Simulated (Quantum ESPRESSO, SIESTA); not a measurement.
A SIESTA input for a relaxation of cell and atoms of CdO (Fm-3m, 2 atoms in the cell) (DFT, GGA PBE, numerical atomic orbitals DZP, PseudoDojo PBE standard norm-conserving potentials (rewritten from UPF to PSML)):

```
# files in the folder: Cd.psml O.psml (PseudoDojo PBE standard)
SystemName  CdO
SystemLabel siesta

NumberOfAtoms                2
NumberOfSpecies              2
%block ChemicalSpeciesLabel
  1 48 Cd
  2 8 O
%endblock ChemicalSpeciesLabel
LatticeConstant              3.320588 Ang
%block LatticeVectors
     0.000000000    0.707106693    0.707106693
     0.707106693    0.000000000    0.707106693
     0.707106693    0.707106693    0.000000000
%endblock LatticeVectors
AtomicCoordinatesFormat      Fractional
%block AtomicCoordinatesAndAtomicSpecies
     0.000000000    0.000000000    0.000000000  1
     0.500000000    0.500000000    0.500000000  2
%endblock AtomicCoordinatesAndAtomicSpecies

XC.functional                GGA
XC.authors                   PBE
PAO.BasisSize                DZP
PAO.EnergyShift              0.01 Ry
MeshCutoff                   400 Ry
%block kgrid.MonkhorstPack
   10   0   0  0.0
    0  10   0  0.0
    0   0  10  0.0
%endblock kgrid.MonkhorstPack
OccupationFunction           MP
OccupationMPOrder            0
ElectronicTemperature        1160.45 K

MaxSCFIterations             150
SCF.Mixer.Method             Pulay
SCF.Mixer.Weight             0.1
SCF.Mixer.History            8
SCF.DM.Tolerance             1.0E-04
Diag.ParallelOverK           true
MD.TypeOfRun                 FIRE
MD.Steps                     40
MD.MaxForceTol               0.02 eV/Ang
MD.VariableCell              true
MD.MaxStressTol              0.05 GPa
WriteForces                  true
Charge.Mulliken              end
```

**Question.** Give the Quantum ESPRESSO input for the same structure, mesh, smearing and functional.

**Answer.** This is the input that was run; spellings and numerical settings could be chosen otherwise.

```fortran
&CONTROL
    calculation = 'vc-relax'
    prefix = 'pwscf'
    outdir = './tmp'
    pseudo_dir = './'
    verbosity = 'high'
/
&SYSTEM
    ibrav = 2
    A = 4.696020000
    nat = 2
    ntyp = 2
    ecutwfc = 55
    ecutrho = 440
    occupations = 'smearing'
    smearing = 'gauss'
    degauss = 0.0073499
/
&ELECTRONS
    conv_thr = 1.0d-9
/
&IONS
/
&CELL
/
ATOMIC_SPECIES
Cd   112.4140  Cd.pbe-dn-rrkjus_psl.0.3.1.UPF
O     15.9990  O.pbe-n-kjpaw_psl.0.1.UPF
ATOMIC_POSITIONS {angstrom}
Cd    0.000000000    0.000000000    0.000000000
O    -2.348010000    2.348010000    2.348010000
K_POINTS {automatic}
10 10 10  0 0 0
```

Basis settings and potentials, where a program has them, do not carry over. This input uses DFT, PBE, plane waves, SSSP 1.1.2 efficiency (PBE) pseudopotentials.

The starting cell comes from a database of computed structures (which also holds hypothetical and non-ambient phases and stackings), without a prior relaxation at this level. Its lattice was rescaled by a random factor within 2.5 % of one.
